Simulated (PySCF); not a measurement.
Gas-phase reaction: 2 GeH₃ + F₂ ⇌ 2 GeH₃F

Computed with PySCF (xtb for GFN2) and rigid-rotor harmonic-oscillator thermochemistry at 1 bar. † marks an energy on the PBE0/def2-TZVP geometry and frequencies; other levels use their own. 6-31G* has spherical d functions here. Open shells (unrestricted): GeH₃ (multiplicity 2); the rest are closed-shell singlets. GFN2 has no spin-polarisation term. B3LYP is the form with VWN-RPA correlation. Ge: all electrons, no relativistic terms. GeH₃: computed as isolated molecules; such fragments, hydroxides, amides, oligomers or adducts are transient or little studied in the gas. The harmonic model lacks anharmonicity and excited electronic states, which grow with temperature; levels with a mode under 35 cm⁻¹ are left out.

```json
[
 {"level": "B3LYP/6-31G*", "ΔE electronic, kJ": "-856", "ΔH°(298 K), kJ": "-841", "ΔS°(298 K), J/K": "-158", "ΔG°(2000 K), kJ": "-530"},
 {"level": "BLYP/def2-TZVP†", "ΔE electronic, kJ": "-862", "ΔH°(298 K), kJ": "-848", "ΔS°(298 K), J/K": "-157", "ΔG°(2000 K), kJ": "-539"},
 {"level": "GFN2-xTB", "ΔE electronic, kJ": "-909", "ΔH°(298 K), kJ": "-890", "ΔS°(298 K), J/K": "-152", "ΔG°(2000 K), kJ": "-593"},
 {"level": "HF/def2-TZVP†", "ΔE electronic, kJ": "-903", "ΔH°(298 K), kJ": "-889", "ΔS°(298 K), J/K": "-157", "ΔG°(2000 K), kJ": "-580"},
 {"level": "M06-2X/def2-TZVP†", "ΔE electronic, kJ": "-936", "ΔH°(298 K), kJ": "-922", "ΔS°(298 K), J/K": "-157", "ΔG°(2000 K), kJ": "-613"},
 {"level": "PBE0/def2-SVP†", "ΔE electronic, kJ": "-880", "ΔH°(298 K), kJ": "-866", "ΔS°(298 K), J/K": "-157", "ΔG°(2000 K), kJ": "-557"},
 {"level": "LDA/def2-TZVP†", "ΔE electronic, kJ": "-921", "ΔH°(298 K), kJ": "-907", "ΔS°(298 K), J/K": "-157", "ΔG°(2000 K), kJ": "-598"},
 {"level": "ωB97X-V/def2-TZVP†", "ΔE electronic, kJ": "-926", "ΔH°(298 K), kJ": "-912", "ΔS°(298 K), J/K": "-157", "ΔG°(2000 K), kJ": "-603"}
]
```
ΔH° is lowest at M06-2X/def2-TZVP† and highest at B3LYP/6-31G*. No reference value is set beside these.
